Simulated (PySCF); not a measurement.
Gas-phase reaction: 4 FO → 2 F₂O + O₂

Energies from PySCF, thermal terms from the rigid-rotor harmonic-oscillator model, ideal gas at 1 bar. Table values come from the NASA 1993 polynomials. † marks an energy on the PBE0/def2-TZVP geometry and frequencies. MP2 freezes the core. Open shells (unrestricted): FO (multiplicity 2), O₂ (multiplicity 3); the rest are closed-shell singlets. Spin-orbit splitting is ignored; it lowers the true energy and changes the entropy of FO. MP2 isn't extrapolated to the basis-set limit. The table's entry may be an old estimate for FO, F₂O (not checked at source).

MP2/def2-TZVPP† gives ΔH°(298 K) = -474.8 kJ.

### Question
What does HF/def2-TZVP† give, and where does the table lie?

### Answer
HF/def2-TZVP†: -68.2 kJ. Table: -386.1 kJ.
